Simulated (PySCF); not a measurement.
Gas-phase reaction: 3 SiHF₂ + 2 SiH₄ → 5 SiH₂F + HF

Computed with PySCF and rigid-rotor harmonic-oscillator thermochemistry at 1 bar. † marks an energy on the PBE0/def2-TZVP geometry and frequencies; other levels use their own. CCSD(T) freezes the core. 6-31G* has spherical d functions here. Open shells (unrestricted): SiHF₂ (multiplicity 2), SiH₂F (multiplicity 2); the rest are closed-shell singlets. B3LYP is the form with VWN-RPA correlation. SiHF₂, SiH₂F: computed as isolated molecules; such fragments, hydroxides, amides, oligomers or adducts are transient or little studied in the gas. CCSD(T) isn't extrapolated to the basis-set limit; its ΔH°(298 K) is 497.3 kJ in def2-SVP and 515.3 kJ in def2-TZVPP. The harmonic model lacks anharmonicity and excited electronic states, which grow with temperature; levels with a mode under 35 cm⁻¹ are left out.

| level | ΔE electronic, kJ | ΔH°(298 K), kJ | ΔS°(298 K), J/K | ΔG°(1000 K), kJ |
|---|---|---|---|---|
| B3LYP/6-31G* | 556 | 549 | 197 | 351 |
| CCSD(T)/def2-SVP† | 503 | 497 | 198 | 298 |
| HF/6-31G* | 486 | 479 | 199 | 279 |
| HF/def2-TZVP† | 460 | 454 | 198 | 255 |
| M06-2X/def2-TZVP† | 524 | 518 | 198 | 319 |
| PBE/def2-TZVP† | 502 | 496 | 198 | 297 |
ΔH° is lowest at HF/def2-TZVP† and highest at B3LYP/6-31G*. No reference value is set beside these.
